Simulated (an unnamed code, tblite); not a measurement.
Potential energy curve for AlBe (anion, charge -1), lowest triplet found (which spin is the ground state isn't settled by this scan).

Levels of theory: CASSCF(6,8)/aug-cc-pVDZ (unnamed code); UCCSD(T) = unnamed code with CCSD(T) on UHF/aug-cc-pVDZ, frozen core; ROCCSD(T) = CCSD(T) on ROHF/aug-cc-pVDZ, frozen core (unnamed code); NEVPT2 = SC NEVPT2 on CASSCF(6,8)/aug-cc-pVDZ, frozen core (unnamed code); GFN2-xTB, 300 K electronic temperature (tblite).

Energies are in kcal/mol, each relative to the lowest point of its own curve between 1.88 and 2.71 Å, where full CI is lowest.

| R / Å | CASSCF(6,8) | UCCSD(T) | ROCCSD(T) | NEVPT2 | GFN2-xTB |
|---|---|---|---|---|---|
| 1.57 | 95.0 | 94.2 | 89.3 | 95.0 | 62.2 |
| 1.70 | 55.5 | 55.1 | 50.0 | 55.5 | 17.4 |
| 1.80 | 34.8 | 34.6 | 29.5 | 34.8 | 3.2 |
| 1.88 | 22.8 | 22.8 | 17.6 | 22.9 | 0.0 |
| 1.99 | 11.6 | 11.7 | 6.5 | 11.7 | 2.3 |
| 2.07 | 6.4 | 6.4 | 1.3 | 6.4 | 6.9 |
| 2.15 | 2.9 | 3.0 | 8.0 | 3.0 | 12.6 |
| 2.17 | 2.3 | 2.4 | 6.9 | 2.4 | 14.2 |
| 2.24 | 0.8 | 0.8 | 4.0 | 0.8 | 19.9 |
| 2.32 | 0.0 | 0.0 | 1.8 | 0.0 | 26.5 |
| 2.43 | 0.1 | 0.1 | 0.3 | 0.1 | 35.6 |
| 2.57 | 1.7 | 1.8 | 0.0 | 1.6 | 46.5 |
| 2.71 | 3.9 | 3.7 | 0.8 | 3.9 | 56.5 |
| 2.94 | 9.4 | 6.2 | 3.3 | 10.0 | 70.7 |

At the longest distance, 2.94 Å, GFN2-xTB lies highest above its minimum (70.7 kcal/mol) and ROCCSD(T) lowest (3.3 kcal/mol).

The scan ran from 1.57 to 7.43 Å; beyond the distances shown full CI changes its symmetry label. Where the anion isn't bound against loss of the electron, the finite basis alone holds it. The unrestricted determinant behind UCCSD(T) is spin-contaminated at 1.57 to 2.94 Å (<S²> up to 2.8, against 2.00 for a pure triplet). The T1 diagnostic of CCSD on the restricted reference of ROCCSD(T) exceeds 0.045 at 1.57 to 1.88, 2.15 to 2.57 Å. At the minimum ROCCSD(T) lies far from FCI: another state is possible.
